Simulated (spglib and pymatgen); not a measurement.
# Er5BiPd2 in I4/mcm

Space group I4/mcm (No. 140); a = 7.704 Å, b = 7.704 Å, c = 13.572 Å, α = 90.00°, β = 90.00°, γ = 90.00°

```json
[
 {"atom": "Er", "site": "4c", "symmetry": "4/m..", "x": "0.0000", "y": "0.0000", "z": "0.0000"},
 {"atom": "Er", "site": "16l", "symmetry": "..m", "x": "0.3463", "y": "0.1537", "z": "0.1401"},
 {"atom": "Bi", "site": "4a", "symmetry": "422", "x": "0.0000", "y": "0.0000", "z": "0.2500"},
 {"atom": "Pd", "site": "8h", "symmetry": "m.2m", "x": "0.1384", "y": "0.3616", "z": "0.0000"}
]
```

List all atoms of the conventional cell.

32 atoms, in fractional coordinates:

| atom | x | y | z |
|---|---|---|---|
| Er | 0.0000 | 0.0000 | 0.0000 |
| Er | 0.0000 | 0.0000 | 0.5000 |
| Er | 0.5000 | 0.5000 | 0.0000 |
| Er | 0.5000 | 0.5000 | 0.5000 |
| Er | 0.1537 | 0.3463 | 0.3599 |
| Er | 0.1537 | 0.3463 | 0.6401 |
| Er | 0.1537 | 0.6537 | 0.1401 |
| Er | 0.1537 | 0.6537 | 0.8599 |
| Er | 0.3463 | 0.1537 | 0.1401 |
| Er | 0.3463 | 0.1537 | 0.8599 |
| Er | 0.3463 | 0.8463 | 0.3599 |
| Er | 0.3463 | 0.8463 | 0.6401 |
| Er | 0.6537 | 0.1537 | 0.3599 |
| Er | 0.6537 | 0.1537 | 0.6401 |
| Er | 0.6537 | 0.8463 | 0.1401 |
| Er | 0.6537 | 0.8463 | 0.8599 |
| Er | 0.8463 | 0.3463 | 0.1401 |
| Er | 0.8463 | 0.3463 | 0.8599 |
| Er | 0.8463 | 0.6537 | 0.3599 |
| Er | 0.8463 | 0.6537 | 0.6401 |
| Bi | 0.0000 | 0.0000 | 0.2500 |
| Bi | 0.0000 | 0.0000 | 0.7500 |
| Bi | 0.5000 | 0.5000 | 0.2500 |
| Bi | 0.5000 | 0.5000 | 0.7500 |
| Pd | 0.1384 | 0.3616 | 0.0000 |
| Pd | 0.1384 | 0.6384 | 0.5000 |
| Pd | 0.3616 | 0.1384 | 0.5000 |
| Pd | 0.3616 | 0.8616 | 0.0000 |
| Pd | 0.6384 | 0.1384 | 0.0000 |
| Pd | 0.6384 | 0.8616 | 0.5000 |
| Pd | 0.8616 | 0.3616 | 0.5000 |
| Pd | 0.8616 | 0.6384 | 0.0000 |

Structure: Materials Project mp-1213208, relaxed with DFT. By spglib and pymatgen, symprec 0.01 Å.
